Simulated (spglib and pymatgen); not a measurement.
# Gd2Hf2O7 in Fd-3m

Space group Fd-3m, origin choice 1 (No. 227); a = b = c = 10.5119 Å, α = β = γ = 90.00°

| atom | site | symmetry | x | y | z |
|---|---|---|---|---|---|
| Gd | 16d | .-3m | 0.6250 | 0.6250 | 0.6250 |
| Hf | 16c | .-3m | 0.1250 | 0.1250 | 0.1250 |
| O | 48f | 2.mm | 0.0000 | 0.0000 | 0.2105 |
| O | 8b | -43m | 0.5000 | 0.5000 | 0.5000 |

Q: Do the factor-group analysis of the Γ-point phonons.

A: Point group m-3m, 22 atoms in the primitive cell, 66 modes. Γ = A1g + Eg + 2T1g + 4T2g + 3A2u + 3Eu + 8T1u + 4T2u. Acoustic: T1u. IR active: 7T1u. Raman active: A1g + Eg + 4T2g. Silent: 2T1g + 3A2u + 3Eu + 4T2u. (Labels as in phonopy's character tables, standard setting.)

Coordinates from mp-1190245 of the Materials Project (computed, not measured). Analysis: spglib and pymatgen, 0.01 Å.
